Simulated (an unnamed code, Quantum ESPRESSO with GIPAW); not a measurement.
# From a shielding tensor to span, skew and asymmetry: 1H in Mg3H4O5

A GIPAW calculation (PBEsol, plane-wave PAW, Quantum ESPRESSO with GIPAW in a patched development version; no macroscopic shape term) gives this shielding tensor, in ppm and Cartesian axes, for one H site of Mg3H4O5 (atom 9; bound to O; site symmetry 3m):

```
     15.564        0.000        0.000
      0.000       15.564        0.000
      0.000        0.000       33.910
```

The cell is the P-3m1 form of a database entry, atoms relaxed, static and at 0 K.

Shifts follow from reference lines fitted to measured solids with this functional and these files. 1H: δ = (29.71 − σ) / 1.204, zero at TMS, fitted to 11 measured values, from Ca(BH4)2, Ca(OH)2, CsH2PO4, LiBH4, LiH, MgH2, NaH, NaOH and NH4H2PO4, with a scatter of 0.61 ppm r.m.s., with σ taken with the shape term of a sphere (8.1 ppm here). Kinds of site that fitted badly were split off after the misses were seen, so the scatter is that of the points kept.

**Task.** Find the isotropic shielding, the principal values, span and skew, and the reduced anisotropy and asymmetry, and turn them into shifts.

1. The isotropic value is a third of the trace: (15.564 + 15.564 + 33.910) / 3 = 21.68 ppm.

2. Line positions depend to first order on the symmetric part alone, (σ + σᵀ)/2, which here differs from the tensor by rounding at most. Less the isotropic value it is

```
     -6.115        0.000        0.000
      0.000       -6.115        0.000
      0.000        0.000       12.231
```

3. For this traceless matrix D, let p = tr(D²)/6 = 37.40 and q = det(D)/2 = 228.7. With φ = arccos(q / p^(3/2)) / 3 = 0.00°, the eigenvalues are 2√p cos(φ + 120°·m): 12.23, -6.12 and -6.12. So σ11 = 15.56, σ22 = 15.56 and σ33 = 33.91 ppm.

4. Span Ω = σ33 − σ11 = 18.35 ppm. Skew κ = 3(σ_iso − σ22)/Ω = 1.00.

5. In the Haeberlen order, zz is the value farthest from σ_iso (33.91), yy the nearest (15.56). The reduced anisotropy is σ_zz − σ_iso = 12.23 ppm and η = (σ_yy − σ_xx)/(σ_zz − σ_iso) = 0.00. η = 0 and κ = ±1 follow from the axis through the site.

6. On the shift scale δ = (29.71 − σ − 8.11) / 1.204: δ_iso = -0.06 ppm, δ11 = 5.02, δ22 = 5.02, δ33 = -10.22 ppm. From the shielding alone, a static powder pattern of a rigid site has its edges at δ11 and δ33 and its peak at δ22; dipolar couplings among these abundant spins would blur it. The line's scatter, 0.61 ppm, is the least error to expect on δ_iso. The slope was fitted to isotropic values, so its use on principal values is an assumption. The sphere's term is a rough estimate taken as isotropic; its anisotropy can move the principal values by a few ppm, most in hexagonal and trigonal cells, where this build's susceptibility is unreliable.

Wall times in the study that this comes from, which may hold more runs than are used here (Mg3H4O5, 12 atoms), on shared hosts:

| program | run | level | k-mesh | cutoff | hardware | runs | wall time |
| --- | --- | --- | --- | --- | --- | --- | --- |
| unnamed code | SCF and fields at the nuclei | PBEsol | 7×7×2 | 420 eV | 4 threads of Arm Neoverse V1 | 1 | 0.95 s |

Each time is that of one step. Some steps read the files of earlier runs, which need not all be listed here.

[Banner, clock, file and message-heading lines were taken out of the pw.x and gipaw.x logs.]

[Logs are printed without paths, hosts, clocks, repeated set-up lines and the standing remarks that a program may print on its own settings, such as how far it seeks lower states.]

[Hosts, paths, dates, database ids (printed as entryN), source tags and the programs' standing remarks are cut or masked in the printed files.]

[This study's Quantum ESPRESSO runs used a patched development version (8.0dev).]
